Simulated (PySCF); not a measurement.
C2H2, SMILES C=[C] (connectivity only; charge and spin as stated), neutral, multiplicity 1. Heavy atoms are numbered as in [CH2:1]=[C:2]. Hydrogens are named by the atom that carries them.

Coordinates come from a PBE0-D3(BJ)/def2-TZVPD optimisation. The isomer is the one that the SMILES or the coordinates give; other isomers of the formula were not compared.

The numbers are results of KT2/pcSseg-2 (PySCF), not measurements.

GIAO shieldings, no solvent; atoms alike by connectivity are averaged. δ = σ(ref) − σ: ¹³C against TMS (σ = 184.2 ppm); ¹H against TMS (σ = 31.47 ppm), references at their B3LYP-D3(BJ)/def2-TZVP geometries, non-relativistic.

Q: Estimate the chemical shifts. (The exact figures need the calculation; the answer reports its results.)

A: 
| nucleus | atoms | count | δ (ppm) |
|---|---|---|---|
| ¹³C | C2 | 1 | 522.6 |
| ¹³C | C1 (CH2) | 1 | 92.4 |
| ¹H | H on C1 | 2 | 5.35 |
